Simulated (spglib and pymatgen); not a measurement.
```cif
data_Nb2O8Tb2
_chemical_formula_sum 'Tb2 Nb2 O8'
_space_group_name_H-M_alt 'P4/nbm :1'
_space_group_IT_number 125
_space_group_name_Hall 'P 4 2 -1ab'
_cell_length_a 5.38690
_cell_length_b 5.38690
_cell_length_c 5.11634
_cell_angle_alpha 90.000
_cell_angle_beta 90.000
_cell_angle_gamma 90.000
loop_
_space_group_symop_operation_xyz
  'x, y, z'
  '-y, x, z'
  '-x, -y, z'
  'y, -x, z'
  'x, -y, -z'
  '-y, -x, -z'
  '-x, y, -z'
  'y, x, -z'
  '-x+1/2, -y+1/2, -z'
  'y+1/2, -x+1/2, -z'
  'x+1/2, y+1/2, -z'
  '-y+1/2, x+1/2, -z'
  '-x+1/2, y+1/2, z'
  'y+1/2, x+1/2, z'
  'x+1/2, -y+1/2, z'
  '-y+1/2, -x+1/2, z'
loop_
_atom_site_label
_atom_site_type_symbol
_atom_site_symmetry_multiplicity
_atom_site_Wyckoff_symbol
_atom_site_fract_x
_atom_site_fract_y
_atom_site_fract_z
_atom_site_occupancy
Tb1 Tb 2 a 0.00000 0.00000 0.00000 1
Nb1 Nb 2 d 0.00000 0.50000 0.50000 1
O1 O 8 m 0.30947 0.19053 0.25823 1
```

Task: With the formal charges Tb +3, Nb +5, O -2, give the electrostatic site potentials and the Ewald energy per formula unit.

Result: Ewald energy -271.66 eV per TbNbO4 (-26212 kJ/mol). Potentials: Tb (2a) -33.05 V, Nb (2d) -50.87 V, O (8m) 23.73 V (zero of potential: the cell average). This is the point-charge term alone, without repulsion, polarisation or covalency.

The structure is the DFT-relaxed one (GGA, GGA+U or r2SCAN) of Materials Project entry mp-780033. (spglib and pymatgen; tolerance 0.01 Å.)
